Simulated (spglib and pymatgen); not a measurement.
Film: LaEuAl4, F-43m (No. 216), a = b = c = 8.0848 Å, α = β = γ = 90.00°.

Substrate: Ge, Fd-3m, origin choice 1 (No. 227), a = b = c = 5.6749 Å, α = β = γ = 90.00°; face (001).

Problem. How well do low-index faces of LaEuAl4 match Ge (001)? Give a small common cell within about 3 % in length and 1 % in angle.

Solution. One answer among several that fit: lattice matching after Zur and McGill, cells up to 250 Å², about 3 % in length and 1 % in angle, strain as put on the film; geometry alone, chemistry at the interface ignored.

```
film face  film meshes  substrate meshes  area (Å²)  side 1 (Å)  side 2 (Å)  angle (°)  strain 1 (%)  strain 2 (%)
---------  -----------  ----------------  ---------  ----------  ----------  ---------  ------------  ------------
(001)                1                 2       32.2        5.67        5.67       90.0          -0.7          -0.7
(110)                5                14      225.4        5.67       39.72       90.0          -0.7          -1.7
(111)                8                14      225.4        5.67       39.72       90.0          -0.7          +0.3
(211)                2                10      161.0        5.67       28.37       90.0          -0.7          +1.3
```

Ge: Structure: Materials Project mp-32, relaxed with DFT.

Structure: Materials Project mp-1223023, relaxed with DFT. (spglib and pymatgen; tolerance 0.01 Å.)
